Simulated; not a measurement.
Subject: the energy of one form of LiTaO3 over another. The value is E(A) − E(B), in meV per atom.

A: LiTaO3 (Pnma), 20 atoms in the cell, strained in plane: a, b and their angle held; this is a cell whose start was taken from, or built on, an entry of a structure database, and that this text hasn't matched to a measured one, k-point mesh 6×5×6 on the run's own vectors.
```xyz
20
Lattice="5.5543 0.0000 0.0000 0.0000 7.5778 0.0000 0.0000 0.0000 4.8200" Properties=species:S:1:pos:R:3 pbc="T T T"
Li     2.7591     0.0001     0.0001
Li    -0.0181     0.0001     2.4099
Li    -0.0181     3.7888     2.4099
Li     2.7591     3.7888     0.0001
Ta     3.0763     1.8944     2.5724
Ta     2.4419     5.6833     2.2477
Ta     5.2191     5.6833     0.1623
Ta     0.2991     1.8944     4.6575
O      5.0149     1.8944     1.5256
O      0.5034     5.6833     3.2943
O      3.2806     5.6833     3.9357
O      2.2377     1.8944     0.8844
O      4.6178     0.6399     3.9203
O      0.9002     6.9380     0.8995
O      3.6774     6.9380     1.5105
O      1.8406     0.6399     3.3096
O      1.8406     3.1490     3.3096
O      3.6774     4.4287     1.5105
O      0.9002     4.4287     0.8995
O      4.6178     3.1490     3.9203
```

B: LiTaO3 (Amm2), 5 atoms in the cell, strained in plane: a, b and their angle held; this is a structure built by hand that this text hasn't matched to a measured one, k-point mesh 8×8×10 on the run's own vectors.
```
LiTaO3
1.0
    3.92752     0.00000     0.00000
    0.00000     3.92752     0.00000
    0.00000     0.00000     3.95528
Li Ta O
1 1 3
Direct
  0.10900   0.10900   0.00000
  0.49650   0.49650   0.50000
  0.45927   0.45927   0.00000
  0.44478   0.97416   0.50000
  0.97416   0.44478   0.50000
```

All numbers come from an electronic-structure code, plane waves with PAW, the program's default PAW set, cutoff 420 eV. The structures are at rest with PBE, within the held lattices; other levels are single points on them. Neutral cells; Fermi-Dirac smearing of at most 0.05 eV in the solids, energies taken to zero width. The lattices are those relaxed with PBE or held as stated, so at other levels the solids can be strained, which adds to the spread. Larger cells are relaxed on a coarser mesh till forces fall under 0.03 eV/Å, which some starts already meet. The PAW files were made for PBE and serve at the other functionals too. Space groups of crystals are read within 0.01 Å. Nuclei at rest; no vibrational terms. No structure search was made; lower ones may exist. Spin-orbit coupling is left out. No phonons were computed, so the higher form may be unstable once its symmetry is let go.

### Question
What is the computed value (LDA)?

### Answer
84 meV/atom for A less B, so LiTaO3 (Amm2) (B) lies lower.

### Question
List the value at the remaining levels and say how far they part.

### Answer
```
Level   value (meV/atom)  less LDA
------  ----------------  --------
PBEsol                94        10
```

The levels shown span 10 meV/atom, from LDA (84) to PBEsol (94).
